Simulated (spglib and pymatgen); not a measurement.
# Cr₂FeS₄ in C2/m

```cif
data_Cr4Fe2S8
_chemical_formula_sum 'Cr4 Fe2 S8'
_space_group_name_H-M_alt 'C2/m'
_space_group_IT_number 12
_space_group_name_Hall '-C 2y'
_cell_length_a 11.93234
_cell_length_b 3.18433
_cell_length_c 5.67352
_cell_angle_alpha 90.000
_cell_angle_beta 114.968
_cell_angle_gamma 90.000
loop_
_atom_site_label
_atom_site_type_symbol
_atom_site_symmetry_multiplicity
_atom_site_Wyckoff_symbol
_atom_site_fract_x
_atom_site_fract_y
_atom_site_fract_z
_atom_site_occupancy
Cr1 Cr 4 i 0.26187 0.00000 0.31946 1
Fe1 Fe 2 a 0.00000 0.00000 0.00000 1
S1 S 4 i 0.36179 0.00000 0.02134 1
S2 S 4 i 0.10649 0.00000 0.43980 1
```

What layers does a cut along (010) meet, and what is the surface unit cell?

Surface mesh 5.674 Å × 10.836 Å, angle 93.4°, area 61.37 Å². The stacking repeats (up to a lateral shift) every 1.592 Å. Layers (atoms within 0.1 Å grouped), per mesh:

| layer | height (Å) | atoms | gap to next (Å) |
|---|---|---|---|
| 1 | 0.00 | Cr2 Fe S4 | 1.59 |

Coordinates from mp-1078247 of the Materials Project (computed, not measured). Analysis: spglib and pymatgen, 0.01 Å.
